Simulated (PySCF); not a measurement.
Gas-phase reaction: 3 (CH3)3N = 3 (CH3)2NH + C3H6 (propylene)

Method: PySCF energies plus ideal-gas RRHO corrections (1 bar). † marks an energy on the PBE0/def2-TZVP geometry and frequencies; other levels use their own. MP2 and CCSD(T) freeze the core. All species are closed-shell singlets. MP2 isn't extrapolated to the basis-set limit; its ΔH°(298 K) is 74.3 kJ in def2-SVP and 60.7 kJ in def2-TZVPP. CCSD(T) isn't extrapolated to the basis-set limit. The harmonic model lacks anharmonicity and excited electronic states, which grow with temperature; levels with a mode under 35 cm⁻¹ are left out. Internal rotation in (CH3)3N, (CH3)2NH, C3H6 (propylene) is treated as a harmonic vibration of one conformer, which makes the entropy rough.

ΔH° and ΔS° at 298 K: BLYP/def2-TZVP† 6 kJ, 215 J/K; CCSD(T)/def2-SVP† 66 kJ, 215 J/K; MP2/def2-SVP† 74 kJ, 215 J/K; PBE/def2-SVP 66 kJ, 213 J/K.

### Question
With the heat capacities included, give log10 K (1 bar) at 500, 600, 1000, 1800, 2000 K from BLYP/def2-TZVP†, CCSD(T)/def2-SVP†, MP2/def2-SVP†, PBE/def2-SVP.

### Answer
```json
[
 {"T (K)": "500", "BLYP/def2-TZVP†": "10.6", "CCSD(T)/def2-SVP†": "4.3", "MP2/def2-SVP†": "3.5", "PBE/def2-SVP": "4.3"},
 {"T (K)": "600", "BLYP/def2-TZVP†": "10.7", "CCSD(T)/def2-SVP†": "5.5", "MP2/def2-SVP†": "4.7", "PBE/def2-SVP": "5.4"},
 {"T (K)": "1000", "BLYP/def2-TZVP†": "10.8", "CCSD(T)/def2-SVP†": "7.7", "MP2/def2-SVP†": "7.2", "PBE/def2-SVP": "7.6"},
 {"T (K)": "1800", "BLYP/def2-TZVP†": "10.7", "CCSD(T)/def2-SVP†": "9.0", "MP2/def2-SVP†": "8.7", "PBE/def2-SVP": "8.9"},
 {"T (K)": "2000", "BLYP/def2-TZVP†": "10.7", "CCSD(T)/def2-SVP†": "9.1", "MP2/def2-SVP†": "8.9", "PBE/def2-SVP": "9.0"}
]
```
